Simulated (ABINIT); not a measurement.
ABINIT 10.0.3, DFT, PBE, plane waves, JTH v2.0 PBE PAW: CsAuBr3 (from the phase in space group 221, mp-1112987) (Br3CsAu), 5 atoms. Basis and mesh were picked for this test and aren't claimed converged.

```
Quantity                                                            Value
----------------------------------------  -------------------------------
cell                                      5.47, 5.47, 5.47 Å; 90, 90, 90°
task                                                                  scf
ecut                                                                20 Ha
nband                                                                  24
k mesh (ngkpt)                                                      4×4×4
shiftk                                                              0×0×0
nstep                                                                 100
tolvrs                                                              1e-09
occopt                                                                  7
tsmear                                                           0.002 Ha
diemac                                                                 12
prtwf                                                                   0
prtden                                                                  0
paral_kgb                                                               1
ranks over k-points and spins (np_spkpt)                                2
ranks over bands (npband)                                               1
ranks over FFT planes (npfft)                                           1
bands a rank in one block (bandpp)                                     24
wfoptalg                                                              114
nline                                                         4 (default)
iscf                                                         17 (default)
npulayit                                                      7 (default)
diemix                                                      0.7 (default)
dielng                                                  1.07748 (default)
kptopt                                                        1 (default)
k-points after symmetry                                                10
bands                                                                  24
symmetry operations                                                    48
```

```xyz
5
Lattice="5.4725 0.0000 0.0000 0.0000 5.4725 0.0000 0.0000 0.0000 5.4725" Properties=species:S:1:pos:R:3 pbc="T T T"
Br     0.0000     0.0000     2.7363
Br     2.7363     0.0000     0.0000
Br     0.0000     2.7363     0.0000
Cs     2.7363     2.7363     2.7363
Au     0.0000     0.0000     0.0000
```

The reference run has pawecutdg = 60 Ha; it is not itself proven converged. Each setting ran once; only counts and results are compared.

Measured:

```json
[
 {"setting": "pawecutdg = 40 Ha", "energy against the reference": "−0.67 meV/atom", "difference in pressure": "0.021 GPa"},
 {"setting": "pawecutdg = 30 Ha", "energy against the reference": "−2.0 meV/atom", "difference in pressure": "0.041 GPa"}
]
```

### Question
Estimate the difference from the reference for pawecutdg = 20 Ha.

### Answer
energy against the reference: −2.8 meV/atom; difference in pressure: 0.15 GPa. Total energies are compared here; differences between like cells depend less on the fine grid.
